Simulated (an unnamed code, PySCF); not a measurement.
Process, species as SMILES: [SeH]C1CCCC1 + 6 [H][H] (H2) → 5 C (CH4) + [SeH2] (H2Se)
Geometries: B3LYP-D3(BJ)/def2-TZVP minima from the unnamed code, one conformer each, not searched for the lowest. Frequencies are from the unnamed code or PySCF.
Geometry of the first species:
```xyz
16

Se     1.4327     0.8415    -0.1560
C     -0.0033    -0.4865     0.1272
C     -0.9059    -0.7484    -1.0742
C     -2.1188    -1.4549    -0.4465
C     -2.2492    -0.8575     0.9814
C     -0.9755    -0.0079     1.2080
H      2.1346     0.0633    -1.1903
H      0.4825    -1.4100     0.4438
H     -1.2006     0.2064    -1.5160
H     -0.4188    -1.3364    -1.8526
H     -1.9339    -2.5291    -0.3887
H     -3.0236    -1.3195    -1.0390
H     -2.3254    -1.6510     1.7252
H     -3.1455    -0.2454     1.0809
H     -0.5663    -0.1093     2.2126
H     -1.1978     1.0509     1.0514
```
Charge 0, spin multiplicity 1.

Wanted: energy of full hydrogenation (enthalpy at 298 K, with B3LYP-D3(BJ) rigid-rotor harmonic-oscillator terms), in kcal/mol. Cores are frozen in the correlated levels unless marked. No spin-orbit coupling. Frozen are the shells of the preceding noble gas and the d and f shells that filled before the atom's block. Non-relativistic. CBS marks a two-point X^-3 extrapolation of the correlation energy; Hartree-Fock from the larger set.

CCSD(T)/CBS(cc-pVTZ,cc-pVQZ) (unnamed code) gives -81.8 kcal/mol.

**Question.** Another calculation gave -86.1 kcal/mol. Which level was it?
A. B97M-V/def2-TZVPD (unnamed code)
B. SVWN5/def2-TZVPD (unnamed code)
C. B2GP-PLYP/def2-TZVPD (unnamed code)
D. B3LYP/def2-TZVPD (unnamed code)

**Answer.** C, B2GP-PLYP/def2-TZVPD (unnamed code). The others give -95.8 (B3LYP), -78.4 (SVWN5), -92.6 (B97M-V) kcal/mol.
